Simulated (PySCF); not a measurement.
BeF, SMILES [Be+][F], charge +1.

Coordinates come from a PBE0-D3(BJ)/def2-TZVPD optimisation. The multiplicity is an assumed one; other spin states were not compared.

Two levels are set side by side: TDA-PBE/def2-TZVPD (PySCF) and TDA-ωB97X/def2-TZVPD (PySCF). Vertical, same geometry. The lowest singlet is HOMO→LUMO 100 % with PBE and HOMO−1→LUMO 98 % with the other functional; states are paired by order. Differences are taken from unrounded values.

```json
[
 {"quantity": "lowest singlet excitation (eV)", "TDA-ωB97X": "7.08"},
 {"quantity": "lowest triplet excitation (TDA) (eV)", "TDA-ωB97X": "7.15"},
 {"quantity": "first bright state (f over 0.05) (eV)", "TDA-ωB97X": "12.81"},
 {"quantity": "its oscillator strength", "TDA-ωB97X": "0.28"}
]
```

**Question.** What does TDA-PBE give, and how far is it from TDA-ωB97X? (The exact figures need the calculation; the answer reports its results.)

**Answer.** 
| quantity | TDA-PBE | TDA-PBE minus TDA-ωB97X |
|---|---|---|
| lowest singlet excitation (eV) | 5.37 | -1.72 |
| lowest triplet excitation (TDA) (eV) | 5.16 | -1.99 |
| first bright state (f over 0.05) (eV) | 11.97 | -0.83 |
| its oscillator strength | 0.30 | 0.02 |

Functionals without exact exchange tend to place singlet excitations lower, as here. Differences between two approximate levels are no errors against the true value.

Rough cost on one machine, each run with all the roots and properties that it gave: TDA-ωB97X against TDA-PBE within a factor of 2.
